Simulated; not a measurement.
AlN (zinc blende; a metastable form), crystal, target 300 K and 4 GPa, in several runs:
- A: PBE (plane waves, PAW), 64 atoms, 2.7 ps, cutoff 420 eV, k-points: Γ only, no spin polarisation or spin-orbit coupling
- B: r2SCAN (plane waves, PAW), 64 atoms, 1.3 ps, cutoff 500 eV, k-points: Γ only, no spin polarisation or spin-orbit coupling
Coordination counts bonds to each run's first minimum. On one frame of each DFT run, denser k-meshes moved the pressure by 0.12 to 0.13 GPa and the forces by up to 0.01 eV/Å rms.

| quantity | A | B |
|---|---|---|
| mean temperature | 313 K | 283 K |
| mean pressure | 3.88 ± 0.01 GPa | 3.66 GPa |
| volume per atom | ___ | 10.3 Å³ |
| density | ___ | 3.30 g/cm³ |
| first peak of g(Al-Al) | ___ | 3.07 Å, height 14.7 |
| first peak of g(Al-N) | ___ | 1.89 Å, height 15.4 |
| first peak of g(N-N) | ___ | 3.07 Å, height 14.1 |
| coordination of Al | ___ | 4.00 (4-fold 100 %) |
| coordination of N | ___ | 4.00 (4-fold 100 %) |
| Al-N-Al angle | ___ | mean 109°, spread 3°, most frequent near 110° |
| N-Al-N angle | ___ | mean 109°, spread 3°, most frequent near 110° |
| mean vibrational (phonon) frequency | ___ | 16.6 THz |
| Kohn-Sham gap at the supercell's Γ point, along the run | ___ | mean 3.74 eV, spread 0.04, from 3.65 to 3.85 eV |

Question: Fill in the missing entries.

Answer: 
- volume per atom, A: 10.5 Å³
- density, A: 3.24 g/cm³
- first peak of g(Al-Al), A: 3.10 Å, height 13.9
- first peak of g(Al-N), A: 1.90 Å, height 15.7
- first peak of g(N-N), A: 3.10 Å, height 13.4
- coordination of Al, A: 4.00 (4-fold 100 %)
- coordination of N, A: 4.00 (4-fold 100 %)
- Al-N-Al angle, A: mean 109°, spread 3°, most frequent near 110°
- N-Al-N angle, A: mean 109°, spread 3°, most frequent near 110°
- mean vibrational (phonon) frequency, A: 16.0 THz
- Kohn-Sham gap at the supercell's Γ point, along the run, A: mean 3.06 eV, spread 0.04, from 2.90 to 3.15 eV
